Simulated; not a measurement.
# 1T-CdClI monolayer in a perpendicular field, part 2 of 3

Aim: how the 1T-CdClI monolayer screens a field along its normal, and what the field does to its bands. A positive field points along +c.

Plane-wave DFT, PBE-D3(BJ), built-in PAW (set soft_1); PAW set soft_1.

So far, gap on the k-mesh (eV): step 2 (relaxation) 2.42.

## (3) Single point, field 0

A sawtooth potential applies the field, turning back in the middle of the vacuum. With the dipole correction the typed value is the field outside the slab. The induced dipole is small, so the SCF threshold is tight.

The cell differs from the one that the last finished run ended in (c 35.629 → 21.162 Å).

input.yaml

```yaml
crystal:
  lattice:
    - [4.0753849371, 0.0, 0.0]
    - [-2.0376924686, 3.5293868858, 0.0]
    - [0.0, 0.0, 21.1616843358]
  atoms:
    - { symbol: I, position: [0.6666666667, 0.3333333333, 0.4252969592] }
    - { symbol: Cd, position: [0.0, 0.0, 0.5105164603] }
    - { symbol: Cl, position: [0.3333333333, 0.6666666667, 0.5747030408] }
kpoints:
  mp_grid: { grid: [12, 12, 1] }
  band_path:
    path: [[0, 0, 0], [0.5, 0, 0], [0.33333333, 0.33333333, 0], [0, 0, 0]]
    npoints: 16
hamiltonian:
  xc: pbe
  dispersion: d3bj
  pseudopotentials: { kind: paw, paw: { folder: soft_1 } }
scf:
  occupations: { method: fermi_dirac, width: 0.02585 }
  convergence: { dr2_threshold: 1.0e-10 }
efield:
  axis: 3
  dipole_correction: true
  ramp_position: 0.97
  ramp_width: 0.06
  amplitude: 0
output:
  dos: { projected: true, e_range: [-6, 5] }
  write_potential: true
  write_density: true
  volumetric_format: npy
  elf: true
```

On the command line:

```console
dft run input.yaml --threads 2 --pin off --max-ram 3072MiB --backend cpu --events-out ev --progress --plain --runs-dir out
```

Numbers of over 12 decimals in the logs are rounded to 6 here.

Output:

```text
[...]
Crystal: 3 atoms, lattice volume = 304.381 Å³
Basis set: ecut = 420 eV, 5891 PW (Γ)
Bands: 27, of which v1, the nominal top of the filled ones, is band 22 counted from 1 (21 counted from 0)
Symmetry: 6 space group operations
[...]
k-points: 19 of 144 (time reversal used)
[...]
SCF iter   1: F=—  HF=-16850.636545 eV  |F-HF|=—  |Δ(HF+E_count)|=         —  Δρ=1.52e-2  dr2=1.75e0  ethr=3.10e-3  p=0.000 e·Å  D=1.46e-7 V/Å  ΔV_dip=-0.00 eV  dr2_dipole=2.56e-5  V_vac-E_F(+/−)=4.84/4.84 eV  ⟨swp⟩=12.5  Hψ=3314  notcnv=0
efield: sawtooth ramp at fractional position 0.9700 (set: `efield.ramp_position`, or a place that a band, a saddle search or an elastic batch's reference lends), width 0.0600; the density the first Hamiltonian is built on has a dipole p = 0.000 e·Å; the dipole correction subtracts the counter field D = 1.46e-7 V/Å, which shifts the + side's vacuum level by -0.00 eV against the − side's; the planar-averaged density in the ramp window peaks in size at 1.1e-6 e/Å³
[...]
SCF iter   2: F=—  HF=-16850.124897 eV  |F-HF|=—  |Δ(HF+E_count)|=   5.12e-1  Δρ=7.16e-3  dr2=1.28e-1  ethr=3.10e-3  p=-0.007 e·Å  D=-4.29e-3 V/Å  ΔV_dip=0.09 eV  dr2_dipole=2.31e-3  V_vac-E_F(+/−)=5.20/5.11 eV  ⟨swp⟩=3.5  Hψ=1041  notcnv=0  defer=19
[...]
SCF iter  12: F=-16850.096925 eV  HF=-16850.096925 eV  |F-HF|=1.46e-11  |Δ(HF+E_count)|=  1.09e-11  Δρ=4.98e-8  dr2=1.08e-11  ethr=1.00e-12  p=-0.038 e·Å  D=-2.24e-2 V/Å  ΔV_dip=0.47 eV  dr2_dipole=4.81e-15  V_vac-E_F(+/−)=5.28/4.81 eV  ⟨swp⟩=13.1  Hψ=1833  notcnv=0
SCF 1 converged in 12 iterations: F = -16850.096925 eV  dr2 = 1.08e-11
[...]
NSCF: frozen V_eff on 49 k-points
efield: sawtooth ramp at fractional position 0.9700 (kept from the solve that this one continues, or follows in the run), width 0.0600; the density the first Hamiltonian is built on has a dipole p = -0.038 e·Å; the dipole correction subtracts the counter field D = -2.24e-2 V/Å, which shifts the + side's vacuum level by +0.47 eV against the − side's; the planar-averaged density in the ramp window peaks in size at 1.0e-6 e/Å³
[...]
SCF converged after 12 iterations
Free energy (F): -16850.096925 eV
[...]
Internal energy: -16850.096925 eV  (E = F + TS)
E sigma→0 (E₀):  -16850.096925 eV
Fermi energy:    -1.402668 eV
Dipole field:    D = -0.022360 V/Å  (p = -0.037613 e·Å, saw-weighted, corrected)
Work function:   Φ+ = 5.2788 eV   Φ− = 4.8056 eV
Levels:          The Fermi level and band energies are counted from a zero that moves with the ramp; work functions are not
[...]
--- Band table (eV; the first three rows and the last of 19) ---
  k-point 0: bands = [... 18 lower, -4.5457, -4.2062, -2.6249, -2.6249, -0.2078, 2.0928, 3.0946, 3.5459, ... 1 higher]
  k-point 1: bands = [... 18 lower, -4.5809, -4.1731, -2.9281, -2.6745, -0.0270, 2.3670, 3.1236, 3.5883, ... 1 higher]
  k-point 2: bands = [... 18 lower, -4.6791, -4.0972, -3.5698, -2.7988, 0.3293, 2.6593, 3.2009, 3.7773, ... 1 higher]
  k-point 18: bands = [... 18 lower, -5.4947, -5.1779, -4.0743, -3.5329, 0.5689, 3.4327, 4.0614, 4.7417, ... 1 higher]
```

Wall time 17 s (2 threads of Arm Neoverse V1, shared host); peak memory 0.59 GiB.

The column dr2 measures how far the density is from self-consistency, as an energy; F and HF (Harris–Foulkes) agree once it is small.

Numbers from this step:

* dipole along the normal: -0.03761 e·Å
* gap along the path: 2.417 eV
* smallest direct gap along the path: 2.417 eV
* step between the vacuum levels: 0.4732 eV
* ionisation energy, upper face: 6.501 eV
* electron affinity, upper face: 4.084 eV
* ionisation energy, lower face: 6.028 eV
* gap, the smaller of path and mesh: 2.417 eV

Running mean over a fixed 2.8 Å (it still follows the layers) of the planar mean; the ramp of the sawtooth is left out. The electron's electrostatic potential energy less the Fermi level by z:

```
z (Å)  electron's electrostatic potential energy less the Fermi level (eV)
  3.0                                                                 4.81
  3.5                                                                 4.81
  4.0                                                                 4.81
  4.5                                                                 4.81
  5.0                                                                 4.80
  5.5                                                                 4.79
  6.0                                                                 4.75
  6.5                                                                 4.55
  7.0                                                                 3.67
  7.5                                                                 1.93
  8.0                                                               0.0549
  8.5                                                                -1.59
  9.0                                                                -2.89
  9.5                                                                -4.21
 10.0                                                                -4.52
 10.5                                                                -4.29
 11.0                                                                -3.97
 11.5                                                                -3.48
 12.0                                                                -2.13
 12.5                                                               -0.365
 13.0                                                                 1.30
 13.5                                                                 3.01
 14.0                                                                 4.47
 14.5                                                                 5.13
 15.0                                                                 5.25
 15.5                                                                 5.27
 16.0                                                                 5.28
 16.5                                                                 5.28
 17.0                                                                 5.28
 17.5                                                                 5.28
 18.0                                                                 5.28
```

The density of states has structure finer than the step of the table below, so its rows give means over 0.2 eV, whole bins alone (the curve runs from -6 to 3.18 eV). Peaks (eV: height): -5.45: 16.4, -4.98: 4.22, -4.13: 5.57, -3.44: 8.89, -2.44: 11.3, -2.14: 12.7, 1.94: 9.21.

Table of density of states by energy, zero at the Fermi level of the run, which the smearing sets inside the gap; means over each step:

```
energy (eV)  density of states (states/eV a cell)
       -5.8                                     0
       -5.6                                 0.397
       -5.4                                  5.91
       -5.2                                  2.21
       -5.0                                  2.03
       -4.8                                     0
       -4.6                                  1.60
       -4.4                                  2.87
       -4.2                                  2.53
       -4.0                                  3.13
       -3.8                                  3.66
       -3.6                                  3.77
       -3.4                                  5.57
       -3.2                                  2.81
       -3.0                                  1.02
       -2.8                                  1.72
       -2.6                                  1.05
       -2.4                                  6.04
       -2.2                                  4.00
       -2.0                                  2.38
       -1.8                                  2.78
       -1.6                                  1.70
       -1.4                                  1.25
       -1.2                                 0.352
       -1.0                                     0
       -0.8                                     0
       -0.6                                     0
       -0.4                                     0
       -0.2                                     0
        0.0                                     0
        0.2                                     0
        0.4                                     0
        0.6                                     0
        0.8                                     0
        1.0                                     0
        1.2                                0.0725
        1.4                                 0.848
        1.6                                  1.96
        1.8                                  3.63
        2.0                                  3.61
        2.2                                     0
```

Projected DOS per atom over height of the atomic layer and energy from the Fermi level. Layers: I Cd Cl from below.

Values in states/eV, 22 rows by 3 columns, each cell a mean:
```
0.00 0.00 0.00
0.00 0.00 0.00
0.29 0.77 0.21
0.61 1.67 0.44
0.10 0.27 0.07
0.00 0.00 0.00
0.00 0.00 0.00
0.00 0.00 0.00
0.00 0.00 0.00
0.00 0.00 0.00
0.47 0.01 0.01
1.77 0.04 0.11
2.59 0.10 0.49
2.84 0.13 0.91
0.85 0.04 0.75
1.14 0.09 2.83
0.66 0.08 2.86
0.80 0.07 1.91
0.86 0.04 1.08
0.41 0.39 0.65
0.64 1.06 1.60
0.00 0.00 0.00
```
Columns: height of the atomic layer (Å) from 9 to 12.2 (not evenly spaced); rows upwards: energy from the Fermi level (eV) from -5.96 to 3.13.

Electronic bands along the path, in eV, zero at the Fermi level of the run, which the smearing sets inside the gap:

```
  point  band 19  band 20  band 21  band 22  band 23  band 24  band 25  band 26
      Γ    -3.14    -2.80    -1.22    -1.22     1.19     3.50     4.50     4.95
halfway    -3.41    -2.90    -2.49    -1.54     1.91     3.91     4.96     5.53
      M    -3.70    -3.46    -2.23    -1.78     1.38     3.98     5.42     5.69
halfway    -4.00    -3.49    -2.34    -2.16     1.74     4.70     5.40     5.86
      K    -4.09    -3.78    -2.67    -2.13     1.97     4.84     5.46     6.14
halfway    -3.74    -2.94    -2.44    -1.87     2.04     4.40     4.85     5.78
      Γ    -3.14    -2.80    -1.22    -1.22     1.19     3.50     4.50     4.95
```

ELF in the ca plane at fractional y = 0.000, with atoms of Cd within 0.2 Å of it. It is the smooth field of the valence electrons, not physical close to the nuclei.

Ten even steps from '0' (0.00) to '9' (0.89), each cell a mean:
```
00000000000000000000012488531000000000000000
00000000000000000112211344311000000000000000
00000000000000012355542122112221000000000000
00000000000000124677774211135553200000000000
00000000000000146788876311257765310000000000
00000000000000246888886311367775310000000000
00000000000000135788875211246764210000000000
00000000000000013567653111113432100000000000
00000000000000001233321233211110000000000000
00000000000000000000112466421000000000000000
00000000000000000000012599631000000000000000
```
Columns run along c (16.0 Å, from fractional 0.09 to 0.85 of the cell), rows up along a (4.1 Å). Atoms in or near the plane, at fractional coordinates: Cd at (0.51, 0.00).

Electrostatic potential energy in the ca plane at fractional y = 0.000, with atoms of Cd within 0.2 Å of it. With pseudopotentials it is smooth inside the atoms' cores, unlike the true potential.

Ten even steps from '0' (-24 eV) to '9' (4 eV), each cell a mean:
```
99999999999999998610000489999999999999999999
99999999999999998740002689999999999999999999
99999999999999988875446889999999999999999999
99999999999999878888888889999999999999999999
99999999999998767888998889999999999999999999
99999999999998766789999888999999999999999999
99999999999998877888888889999999999999999999
99999999999999888887667899999999999999999999
99999999999999998862114789999999999999999999
99999999999999998720000589999999999999999999
99999999999999998600000479999999999999999999
```
Columns run along c (16.0 Å, from fractional 0.16 to 0.92 of the cell; values clipped at the 3rd and 97th percentile), rows up along a (4.1 Å). Atoms in or near the plane, at fractional coordinates: Cd at (0.51, 0.00).

Valence density in the ca plane at fractional y = 0.000, with atoms of Cd within 0.2 Å of it. It is the smooth field of the valence electrons, not physical close to the nuclei.

Ten steps, logarithmic in the rise over the least value, from '0' (0 e/Å³) to '9' (23 e/Å³), each cell a mean:
```
00000000000000000147985200000000000000000000
00000000000000000125663100000000000000000000
00000000000000011112221100000000000000000000
00000000000000111110001110000000000000000000
00000000000001111110001111000000000000000000
00000000000001122110001111000000000000000000
00000000000001111110001111000000000000000000
00000000000000111111111100000000000000000000
00000000000000000123442100000000000000000000
00000000000000000136874100000000000000000000
00000000000000000158996200000000000000000000
```
Columns run along c (16.0 Å, from fractional 0.16 to 0.92 of the cell), rows up along a (4.1 Å). Atoms in or near the plane, at fractional coordinates: Cd at (0.51, 0.00).

The gap is 2.42 eV, with the valence edge 6.50 eV and the conduction edge 4.08 eV under the upper vacuum level. Spin-orbit coupling, left out in this run, matters for the bands of elements this heavy.

## (4) Atoms held, field 0.1 V/Å

input.yaml: that of step 3 with these lines changed.

```diff
@@ -24,7 +24,6 @@
   dipole_correction: true
-  ramp_position: 0.97
-  ramp_width: 0.06
-  amplitude: 0
+  ramp_position: 0.9395
+  ramp_width: 0.1035
+  amplitude: 0.1
 output:
-  dos: { projected: true, e_range: [-6, 5] }
   write_potential: true
@@ -32,2 +31 @@
   volumetric_format: npy
-  elf: true
```

Output:

```text
[...]
Crystal: 3 atoms, lattice volume = 304.381 Å³
Basis set: ecut = 420 eV, 5891 PW (Γ)
Bands: 27, of which v1, the nominal top of the filled ones, is band 22 counted from 1 (21 counted from 0)
Symmetry: 6 space group operations
[...]
k-points: 19 of 144 (time reversal used)
[...]
k-point 0: bands = [... 18 lower, -4.5206, -4.2024, -2.6453, -2.6453, -0.2044, 2.0753, 2.8189, 3.6530, ... 1 higher]
  k-point 1: bands = [... 18 lower, -4.5562, -4.1706, -2.9482, -2.6947, -0.0231, 2.3446, 2.8750, 3.7059, ... 1 higher]
  k-point 2: bands = [... 18 lower, -4.6551, -4.0960, -3.5891, -2.8182, 0.3332, 2.6349, 3.0236, 3.7522, ... 1 higher]
  k-point 18: bands = [... 18 lower, -5.4858, -5.1826, -4.0745, -3.5485, 0.5658, 3.4154, 4.0504, 4.7439, ... 1 higher]
[key lines of the parts left out:]
SCF converged after 11 iterations
Free energy (F): -16850.095033 eV
Fermi energy:    -1.411160 eV
Dipole field:    D = -0.000138 V/Å  (p = -0.000232 e·Å, saw-weighted, corrected)
```

The job ended after 16 s (2 threads; peak memory 0.53 GiB; 32 s of CPU time).

The dipole is -2.3e-4 e·Å, 0.0374 e·Å from its value without field, and the gap 2.441 eV.

[end of part 2 of 3]

[Logs are printed without paths, hosts, clocks, repeated set-up lines and the standing remarks that a program may print on its own settings, such as how far it seeks lower states.]

[Hosts, paths, dates, database ids (printed as entryN), source tags and the programs' standing remarks are cut or masked in the printed files.]

[Maps of the electrostatic potential energy from the program leave out the sawtooth potential of an applied field or a dipole correction, so their vacuum need not be flat; planar profiles and work functions include it.]

[The density of states shown here was stored with 400 of the rows of the run's finer table, so its peaks can read low, often by over a quarter, or be missed, and its means over a window can be off by a tenth or more.]
